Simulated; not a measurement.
Refining one setting for a (001) slab of Cu (cut from a parent of space group no. 225; 6 atoms in the cell)

```
Cu
1.0
    2.55846     0.00000     0.00000
   -2.55846     2.55846     0.00000
    0.00000     0.00000    20.94360
Cu
6
Direct
  0.00000   0.00000   0.37189
  0.00000   0.50000   0.28648
  0.00000   0.00000   0.54270
  0.00000   0.50000   0.45730
  0.00000   0.00000   0.71352
  0.00000   0.50000   0.62811
```

Method of the run: PBE, PAW files (plane waves).

The starting cell comes from a database of computed structures (which also holds hypothetical and non-ambient phases and stackings), without a prior relaxation at this level. The slab is cut from that crystal, and its faces are unrelaxed. Its lattice was rescaled in the plane by a random factor within 2.5 % of one. Spin polarisation is off.

Held fixed: kpoints.mp_grid.grid = 12 12 1; hamiltonian.xc = pbe; hamiltonian.pseudopotentials = {kind: paw} (the program's default PAW files); scf.occupations.method = fermi_dirac; scf.occupations.width = 0.01 Ry.

ΔF is the free energy per atom less that of the last row (16).

```tsv
basis.ecutrho_ratio	ΔF (meV/atom)	largest force (eV/Å)	iterations
2	-39.4	0.284	11
3	-0.83	0.232	12
4	-0.01	0.232	12
5	0.00	0.232	11
6	0.00	0.232	11
8	0.00	0.232	12
10	0.00	0.232	12
12	0.00	0.232	12
16	0.00	0.232	12
```

Largest force within 0.01 eV/Å of the last row: from basis.ecutrho_ratio = 3 on; the one before it is off by 0.052 eV/Å. The value it settles on is 0.232 eV/Å at this level of theory and with the other settings as held.

Energy within 0.5 meV/atom of the last row: from basis.ecutrho_ratio = 4 on; the one before it is off by 0.83 meV/atom.

Keys are those of the program.
